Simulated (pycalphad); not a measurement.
Freezing of Zr-Al alloys with rising Al

Source of the numbers: pycalphad with the COST 507 light-alloy database (1999); pressure 1 atm. The database dates from 1999; later assessments differ in places, in temperatures and in the compounds included. Amounts are mole fractions of atoms.

Scheil-Gulliver runs (no diffusion in the solid, steps of 4 K) beside full equilibrium.

| alloy | liquidus (K) | Scheil, half solid (K) | Scheil, 80 % solid (K) | Scheil, invariant end (K) | liquid left at that end | equilibrium solidus (K) |
|---|---|---|---|---|---|---|
| Zr-3.719Al (wt.%) | 1974 | 1874 | 1729 | 1649 | 0.11 | 1817 |
| Zr-5.109Al (wt.%) | 1910 | 1796 | 1669 | 1649 | 0.17 | 1758 |
| Zr-8.16Al (wt.%) | … | … | … | 1649 | … | … |

Problem. Complete the blanks.

Solution. 
- Zr-8.16Al (wt.%), liquidus (K): 1768
- Zr-8.16Al (wt.%), Scheil, half solid (K): 1674
- Zr-8.16Al (wt.%), Scheil, 80 % solid (K): at the invariant end
- Zr-8.16Al (wt.%), liquid left at that end: 0.40
- Zr-8.16Al (wt.%), equilibrium solidus (K): 1649
